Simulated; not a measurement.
Breaking a bond: SMILES N[SiH3]. The N2–H7 bond (N2 also carries H, Si; H7 carries nothing else) is stretched with both fragments frozen at the PBE0/def2-TZVP optimised geometry.

Computed with FIC MRCISD+Q on CASSCF(2,2)/cc-pVTZ, frozen core.

The batch members p0 to p20 hold the bond at 0.80, 0.86, 0.92, 0.95, 0.98, 1.01, 1.04, 1.07, 1.11, 1.18, 1.25, 1.37, 1.51, 1.65, 1.84, 2.03, 2.23, 2.50, 2.66, 3.05, 3.51 Å.

Input:

Input for the program:
```yaml
# input.yaml
basis:
  gaussian: { orbitals: cc-pvtz }
correlation:
  method: fic_mrcisd_q
  electrons: outside_noble_gas
  active_space:
    shells:
      - { l: p, orbitals: [pz], shell: 2, site: 1 }
      - { l: s, shell: 1, site: 6 }
    window: { electrons: 2, orbitals: 2 }
scf:
  omitted_lower_state_checks: [cluster_reference, increment]
batch:
  members: [p0.yaml, p1.yaml, p2.yaml, p3.yaml, p4.yaml, p5.yaml, p6.yaml, p7.yaml, p8.yaml, p9.yaml, p10.yaml, p11.yaml, p12.yaml, p13.yaml, p14.yaml, p15.yaml, p16.yaml, p17.yaml, p18.yaml, p19.yaml, p20.yaml]

# p10.yaml, one of the 21 members of this batch
crystal:
  periodic: [false, false, false]
  atoms:
    - { symbol: Si, position_ang: [-0.85162066, -1.22931177, -0.85051252] }
    - { symbol: N, position_ang: [0.0, 0.0, 0.0] }
    - { symbol: H, position_ang: [-0.45694356, -1.15217142, -2.28083704] }
    - { symbol: H, position_ang: [-2.34260277, -1.14921464, -0.79612302] }
    - { symbol: H, position_ang: [-0.45814715, -2.54040196, -0.27280248] }
    - { symbol: H, position_ang: [0.0, 0.94262993, -0.3551805] }
    - { symbol: H, position_ang: [0.0, 0.0, 1.25] }
total_charge: 0
magnetization:
  spin_polarized: false
```

Lines of the output on each member:

```
Member 1: Total energy: -9434.50721541 eV, -346.7117452275 hartree
Member 1: Checks for a lower state left out: starts, cluster_reference, orbital_swaps, neighbouring_geometries, increment
Member 0: Total energy: -9433.61072651 eV, -346.6787998681 hartree
Member 0: Checks for a lower state left out: starts, cluster_reference, orbital_swaps, neighbouring_geometries, increment
Member 2: Total energy: -9434.98710574 eV, -346.7293808720 hartree
Member 2: Checks for a lower state left out: starts, cluster_reference, orbital_swaps, neighbouring_geometries, increment
Member 3: Total energy: -9435.11253607 eV, -346.7339903516 hartree
Member 3: Checks for a lower state left out: starts, cluster_reference, orbital_swaps, neighbouring_geometries, increment
Member 4: Total energy: -9435.17854065 eV, -346.7364159751 hartree
Member 4: Checks for a lower state left out: starts, cluster_reference, orbital_swaps, neighbouring_geometries, increment
Member 5: Total energy: -9435.19526761 eV, -346.7370306797 hartree
Member 5: Checks for a lower state left out: starts, cluster_reference, orbital_swaps, neighbouring_geometries, increment
Member 6: Total energy: -9435.17124476 eV, -346.7361478562 hartree
Member 6: Checks for a lower state left out: starts, cluster_reference, orbital_swaps, neighbouring_geometries, increment
Member 7: Total energy: -9435.11365202 eV, -346.7340313620 hartree
Member 7: Checks for a lower state left out: starts, cluster_reference, orbital_swaps, neighbouring_geometries, increment
Member 8: Total energy: -9434.99497247 eV, -346.7296699689 hartree
Member 8: Checks for a lower state left out: starts, cluster_reference, orbital_swaps, neighbouring_geometries, increment
Member 9: Total energy: -9434.70359342 eV, -346.7189619865 hartree
Member 9: Checks for a lower state left out: starts, cluster_reference, orbital_swaps, neighbouring_geometries, increment
Member 10: Total energy: -9434.34458055 eV, -346.7057685066 hartree
Member 10: Checks for a lower state left out: starts, cluster_reference, orbital_swaps, neighbouring_geometries, increment
Member 11: Total energy: -9433.66014115 eV, -346.6806158226 hartree
Member 11: Checks for a lower state left out: starts, cluster_reference, orbital_swaps, neighbouring_geometries, increment
Member 12: Total energy: -9432.85866105 eV, -346.6511619723 hartree
Member 12: Checks for a lower state left out: starts, cluster_reference, orbital_swaps, neighbouring_geometries, increment
Member 13: Total energy: -9432.13041236 eV, -346.6243993266 hartree
Member 13: Checks for a lower state left out: starts, cluster_reference, orbital_swaps, neighbouring_geometries, increment
Member 14: Total energy: -9431.32462300 eV, -346.5947871139 hartree
Member 14: Checks for a lower state left out: starts, cluster_reference, orbital_swaps, neighbouring_geometries, increment
Member 15: Total energy: -9430.75780461 eV, -346.5739569221 hartree
Member 15: Checks for a lower state left out: starts, cluster_reference, orbital_swaps, neighbouring_geometries, increment
Member 16: Total energy: -9430.40942642 eV, -346.5611542598 hartree
Member 16: Checks for a lower state left out: starts, cluster_reference, orbital_swaps, neighbouring_geometries, increment
Member 17: Total energy: -9430.22366228 eV, -346.5543275535 hartree
Member 17: Checks for a lower state left out: starts, cluster_reference, orbital_swaps, neighbouring_geometries, increment
Member 18: Total energy: -9430.18668654 eV, -346.5529687204 hartree
Member 18: Checks for a lower state left out: starts, cluster_reference, orbital_swaps, neighbouring_geometries, increment
Member 19: Total energy: -9430.15867733 eV, -346.5519394009 hartree
Member 19: Checks for a lower state left out: starts, cluster_reference, orbital_swaps, increment
Member 20: Total energy: -9430.15037688 eV, -346.5516343649 hartree
Member 20: Checks for a lower state left out: starts, cluster_reference, orbital_swaps, increment
```
